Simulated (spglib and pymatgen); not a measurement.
Gd2CuO4 in I4/mmm

Space group I4/mmm (No. 139); a = 3.881 Å, b = 3.881 Å, c = 11.863 Å, α = 90.00°, β = 90.00°, γ = 90.00°

```tsv
atom	site	symmetry	x	y	z
Gd	4e	4mm	0.0000	0.0000	0.3501
Cu	2a	4/mmm	0.0000	0.0000	0.0000
O	4c	mmm.	0.0000	0.5000	0.0000
O	4d	-4m2	0.0000	0.5000	0.2500
```

**Question.** Do the factor-group analysis of the Γ-point phonons.

**Answer.** Point group 4/mmm, 7 atoms in the primitive cell, 21 modes. Γ = A1g + B1g + 2Eg + 4A2u + B2u + 5Eu. Acoustic: A2u + Eu. IR active: 3A2u + 4Eu. Raman active: A1g + B1g + 2Eg. Silent: B2u. (Labels as in phonopy's character tables, standard setting.)

**Question.** Which tensor components does the point group allow?

**Answer.** 
| Property | Value |
|---|---|
| Point group | 4/mmm |
| Centre of inversion | yes |
| Chiral (Sohncke) group | no |
| Spontaneous polarisation | forbidden |
| Dielectric tensor | 2 independent; non-zero ε11, ε22, ε33 |
| Piezoelectric tensor | all zero |
| Elastic tensor | 6 independent; non-zero C11, C12, C13, C22, C23, C33, C44, C55, C66 |

(Cartesian frame: a along x, b in the xy plane; Voigt indices.)

The structure is the DFT-relaxed one (GGA, GGA+U or r2SCAN) of Materials Project entry mp-4860. (spglib and pymatgen; tolerance 0.01 Å.)
